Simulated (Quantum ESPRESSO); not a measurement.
Troubleshooting Quantum ESPRESSO: a failed run on LaCeOs₄ (F-43m, 6 atoms in the cell). The aim is a self-consistent single point with DFT, LDA (PZ), plane waves, SSSP 1.1.2 efficiency (PBE) pseudopotentials.

Cell that was meant: a = 5.5212 Å, b = 5.5212 Å, c = 5.5212 Å, α = 60.00°, β = 60.00°, γ = 60.00°.

Part of the input:

```fortran
    calculation = 'scf'
    prefix = 'LaCeOs4'
    outdir = './tmp/'
    pseudo_dir = './pseudo/'
    tprnfor = .true.
    tstress = .true.
/
```

Output, abridged:

```
 %%%%%%%%%%%%%%%%%%%%%%%%%%%%%%%%%%%%%%%%%%%%%%%%%%%%%%%%%%%%%%%%%%%%%%%%%%%%%%
     Error in routine readpp (1):
     file ./pseudo/La.GGA-PBE-paw-v1.0.UPF not found
 %%%%%%%%%%%%%%%%%%%%%%%%%%%%%%%%%%%%%%%%%%%%%%%%%%%%%%%%%%%%%%%%%%%%%%%%%%%%%%

     stopping ...
```

Q: From the messages shown, name the fault and mend the input.

A: The fault is a wrong folder for the potentials. The files are not in the folder that the input names. To fix it, correct the folder. The program stopped before any SCF iteration.

The sound input it was made from differs as follows (other fixes are possible):
```diff
-    pseudo_dir = './pseudo/'
+    pseudo_dir = './'
```

With that input, the run converged in 50 iterations: free energy E − TS -23232.7825 eV; Fermi level (on the code's own zero) 18.50 eV; pressure -17.52 GPa; largest force (vector length) 0.021 eV/Å (DFT, LDA (PZ), plane waves, SSSP 1.1.2 efficiency (PBE) pseudopotentials).

On the sound input: the starting cell comes from a database of computed structures (which also holds hypothetical and non-ambient phases and stackings), without a prior relaxation at this level. Its lattice was rescaled by a random factor within 2.5 % of one. Spin polarisation is off. The f electrons are in the valence without U or exact exchange, which can misplace them near the Fermi level. Spin-orbit terms, which matter for f shells, are left out. With a pressure of about -18 GPa the cell is away from its equilibrium volume at this level.
